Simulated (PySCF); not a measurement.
Gas-phase reaction: 2 SiCl2 + 3 H2 + C4H6 (butadiene) ⇌ 2 (CH3)2SiCl2

Computed with PySCF and rigid-rotor harmonic-oscillator thermochemistry at 1 bar. † marks an energy on the PBE0/def2-TZVP geometry and frequencies. MP2 and CCSD(T) freeze the core. All species are closed-shell singlets. MP2 isn't extrapolated to the basis-set limit; its ΔH°(298 K) is -739.9 kJ in def2-SVP and -754.3 kJ in def2-TZVPP. CCSD(T) isn't extrapolated to the basis-set limit. The harmonic model lacks anharmonicity and excited electronic states, which grow with temperature; levels with a mode under 35 cm⁻¹ are left out. Internal rotation in C4H6 (butadiene), (CH3)2SiCl2 is treated as a harmonic vibration of one conformer, which makes the entropy rough.

```tsv
level	ΔE electronic, kJ	ΔH°(298 K), kJ	ΔS°(298 K), J/K	ΔG°(2500 K), kJ
BLYP/def2-TZVP†	-623	-553	-512	701
CCSD(T)/def2-SVP†	-751	-681	-512	572
M06-2X/def2-TZVP†	-773	-703	-512	550
MP2/def2-TZVPP†	-824	-754	-512	499
PBE/def2-TZVP†	-733	-663	-512	591
```
ΔH° is lowest at MP2/def2-TZVPP† and highest at BLYP/def2-TZVP†. No reference value is set beside these.
